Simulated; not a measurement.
Migration barriers of vacancies in oxides: PBE bands (plane waves to 420 eV, PAW, climbing-image NEB) beside the CHGNet universal potential on its own band (it has no charge state). Forward barriers of single hops from the lowest site run, static nuclei, no finite-size correction. The rows are a random draw from the bands that converged and passed our checks of state and shape. Saddle orders were checked for a part of the study's bands only and are not shown. Vacancies start on their lattice site; split forms were not set up. Charge states are imposed.

| Defect | Route | Hop (Å), direction in the unit cell | End over start, densest mesh run (eV) | Cell and PBE mesh | CHGNet k-points | PBE (eV) |
|---|---|---|---|---|---|---|
| O vacancy in rutile TiO2, charge +2 | a nearby O jumps into the vacancy | 2.40 along (-0.36, -0.36, 0.00) | 0.00 | 72 sites, one k-point at (0.250, 0.250, 0.250) | none | 0.83 |
| O vacancy in ferroelectric LiNbO3, charge +2 | a nearby O jumps into the vacancy | 2.70 along (0.02, 0.32, -0.16) | 0.00 | 120 sites, Γ | none | 0.74 |
| O vacancy in spinel ZnGa2O4, charge +2 | a nearby O jumps into the vacancy | 2.54 along (0.21, -0.21, 0.00) | 0.00 | 56 sites, Γ | none | 1.50 |
| O vacancy in YOF (R-3m), charge +2 | a nearby O jumps into the vacancy | 2.33 along (0.28, -0.28, -0.07) | 0.00 | 72 sites, Γ | none | 0.64 |
| Li vacancy in ferroelectric LiNbO3, charge -1 | a nearby Li jumps into the vacancy | 3.81 along (-0.67, -0.33, 0.17) | 0.00 | 120 sites, Γ | none | 1.12 |
| O vacancy in rock-salt MgO, charge +2 | a nearby O jumps into the vacancy | 2.86 along (0.00, 0.48, 0.48) | 0.00 | 64 sites, Γ | none | 2.06 |
| Ga vacancy in alpha Ga2O3, charge -3 | a nearby Ga jumps into the vacancy | 2.57 along (-0.29, -0.57, 0.04) | 0.00 | 120 sites, Γ | none | 1.13 |
| Sn vacancy in rutile SnO2, charge -4 | a nearby Sn jumps into the vacancy | 3.67 along (0.49, 0.49, -0.49) | 0.00 | 72 sites, one k-point at (0.250, 0.250, 0.250) | none | 2.69 |

Question: What does CHGNet give for each row, and how does it differ from PBE over these rows?

Answer: In the order of the rows: 0.98, 0.63, 1.35, 0.59, 0.97, 2.00, 1.02, 2.61 eV. Against PBE it lies higher in 1 of 8 rows and lower in 5 (differences over 0.07 eV). The mean difference is -0.07 eV (median -0.09) and the mean size 0.11 eV; the largest, -0.15 eV, is in row 5.
